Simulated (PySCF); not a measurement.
Constitutional and geometric isomers with formula CH5BSi. All species are isolated molecules in the gas phase. One relaxed conformer stands for each flexible species; it need not be the lowest. Strings in code marks are SMILES.

Level of theory: PBE-D3(BJ)/def2-TZVP // B3LYP-D3(BJ)/def2-TZVP (PySCF). 

```tsv
species	dipole moment (D)	HOMO–LUMO gap (eV)	LUMO (eV)
`C(=[SiH2])B`	–	3.33	-3.21
`C1[SiH2]B1`	0.96	3.58	-2.36
`C=[SiH]B`	–	2.22	-3.83
`CB=[SiH2]`	___	1.65	___
`[H]/B=C\[SiH3]`	0.86	3.56	___
`C=B[SiH3]`	0.34	2.79	___
```

Q: Complete the blanks.

A: 
- `CB=[SiH2]`, dipole moment (D): 2.49
- `CB=[SiH2]`, LUMO (eV): -3.12
- `[H]/B=C\[SiH3]`, LUMO (eV): -2.40
- `C=B[SiH3]`, LUMO (eV): -2.90
